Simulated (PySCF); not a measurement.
Gas-phase reaction: HSiNH2 + 2 CH3 → H3SiN(CH3)2

Method: PySCF energies (xtb for GFN2) plus ideal-gas RRHO corrections (1 bar). † marks an energy on the PBE0/def2-TZVP geometry and frequencies; other levels use their own. 6-31G* has spherical d functions here. Open shells (unrestricted): CH3 (multiplicity 2); the rest are closed-shell singlets. GFN2 has no spin-polarisation term. B3LYP is the form with VWN-RPA correlation. HSiNH2: computed as isolated molecules; such fragments, hydroxides, amides, oligomers or adducts are transient or little studied in the gas. The harmonic model lacks anharmonicity and excited electronic states, which grow with temperature; levels with a mode under 35 cm⁻¹ are left out. Internal rotation in HSiNH2, H3SiN(CH3)2 is treated as a harmonic vibration of one conformer, which makes the entropy rough.

ΔH° and ΔS° at 298 K: B3LYP/6-31G* -420 kJ, -311 J/K; B3LYP/def2-TZVP† -389 kJ, -307 J/K; BLYP/def2-TZVP† -368 kJ, -307 J/K; GFN2-xTB -721 kJ, -312 J/K; HF/def2-TZVP† -293 kJ, -307 J/K; M06-2X/def2-TZVP† -437 kJ, -307 J/K.

Problem. With the heat capacities included, give log10 K (1 bar) at 500, 600, 1000, 1200, 1600 K from B3LYP/6-31G*, B3LYP/def2-TZVP†, BLYP/def2-TZVP†, GFN2-xTB, HF/def2-TZVP†, M06-2X/def2-TZVP†.

Solution. 
| T (K) | B3LYP/6-31G* | B3LYP/def2-TZVP† | BLYP/def2-TZVP† | GFN2-xTB | HF/def2-TZVP† | M06-2X/def2-TZVP† |
|---|---|---|---|---|---|---|
| 500 | 27.6 | 24.5 | 22.3 | 58.9 | 14.5 | 29.5 |
| 600 | 20.2 | 17.7 | 15.8 | 46.3 | 9.3 | 21.9 |
| 1000 | 5.5 | 4.1 | 3.0 | 21.1 | -0.9 | 6.6 |
| 1200 | 1.9 | 0.8 | -0.2 | 14.9 | -3.4 | 2.8 |
| 1600 | -2.5 | -3.3 | -4.0 | 7.2 | -6.4 | -1.7 |
